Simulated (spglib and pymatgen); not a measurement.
Space group R-3m, hexagonal axes (No. 166); a = b = 3.5883 Å, c = 42.9646 Å, α = β = 90.00°, γ = 120.00°

```tsv
atom	site	symmetry	x	y	z
Bi	3a	-3m	0.0000	0.0000	0.0000
Pb	6c	3m	0.0000	0.0000	0.3997
Pb	6c	3m	0.0000	0.0000	0.1999
```

Task: Decompose the zone-centre vibrations into irreducible representations and say which are IR or Raman active.

Result: Point group -3m, 5 atoms in the primitive cell, 15 modes. Γ = 2A1g + 2Eg + 3A2u + 3Eu. Acoustic: A2u + Eu. IR active: 2A2u + 2Eu. Raman active: 2A1g + 2Eg. Silent: none. (Labels as in phonopy's character tables, standard setting.)

Task: Which tensor components does the point group allow?

Result: Point group: -3m
Centre of inversion: yes
Chiral (Sohncke) group: no
Spontaneous polarisation: forbidden
Dielectric tensor: 2 independent; non-zero ε11, ε22, ε33
Piezoelectric tensor: all zero
Elastic tensor: 6 independent; non-zero C11, C12, C13, C14, C22, C23, C24, C33, C44, C55, C56, C66

(Cartesian frame: a along x, b in the xy plane; Voigt indices.)

Structure: Materials Project mp-1227459, relaxed with DFT. Worked out with spglib and pymatgen to 0.01 Å.
